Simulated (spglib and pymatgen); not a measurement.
Sm(SiIr)2 structure problem

Sm(SiIr)2: tetragonal, a = 4.1561 Å, b = 4.1561 Å, c = 9.8119 Å, α = 90.00°, β = 90.00°, γ = 90.00°.

Task: Give the spacings of the planes (3 -2 3) and (3 1 -1) and the angle between them.

Result: d(3 -2 3) = 1.087 Å, d(3 1 -1) = 1.303 Å, angle between normals 58.0°; both lie in the zone [-1 12 9].

Task: Give the spacings of the planes (103) and (2 1 -2) and the angle between them.

Result: d(103) = 2.570 Å, d(2 1 -2) = 1.738 Å, angle between normals 76.2°; both lie in the zone [-3 8 1].

Task: Compute d for (3 -1 0) and (-1 -1 3) and their interplanar angle.

Result: d(3 -1 0) = 1.314 Å, d(-1 -1 3) = 2.186 Å, angle between normals 109.4°; both lie in the zone [-3 -9 -4].

Structure: Materials Project mp-1087538, relaxed with DFT. Worked out with spglib and pymatgen to 0.01 Å.
